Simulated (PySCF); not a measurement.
Gas-phase reaction: B(OH)3 + 2 Cl2 + 2 BCl → 3 BCl2OH

Method: PySCF energies plus ideal-gas RRHO corrections (1 bar). † marks an energy on the PBE0/def2-TZVP geometry and frequencies; other levels use their own. CCSD(T) freezes the core. 6-31G* has spherical d functions here. All species are closed-shell singlets. B3LYP is the form with VWN-RPA correlation. BCl2OH: computed as isolated molecules; such fragments, hydroxides, amides, oligomers or adducts are transient or little studied in the gas. CCSD(T) isn't extrapolated to the basis-set limit; its ΔH°(298 K) is -1260.2 kJ in def2-SVP and -1187.4 kJ in def2-TZVPP. The harmonic model lacks anharmonicity and excited electronic states, which grow with temperature; levels with a mode under 35 cm⁻¹ are left out. Internal rotation in B(OH)3, BCl2OH is treated as a harmonic vibration of one conformer, which makes the entropy rough.

```csv
level,"ΔE electronic, kJ","ΔH°(298 K), kJ","ΔS°(298 K), J/K","ΔG°(1000 K), kJ"
B3LYP/6-31G*,-1266,-1250,-257,-993
CCSD(T)/def2-SVP†,-1276,-1260,-255,-1006
PBE/def2-SVP,-1320,-1304,-257,-1048
PBE0/def2-SVP†,-1358,-1342,-255,-1088
PBE0/def2-TZVP,-1258,-1242,-255,-988
r2SCAN/def2-TZVP†,-1281,-1265,-255,-1012
```
ΔH° is lowest at PBE0/def2-SVP† and highest at PBE0/def2-TZVP. No reference value is set beside these.
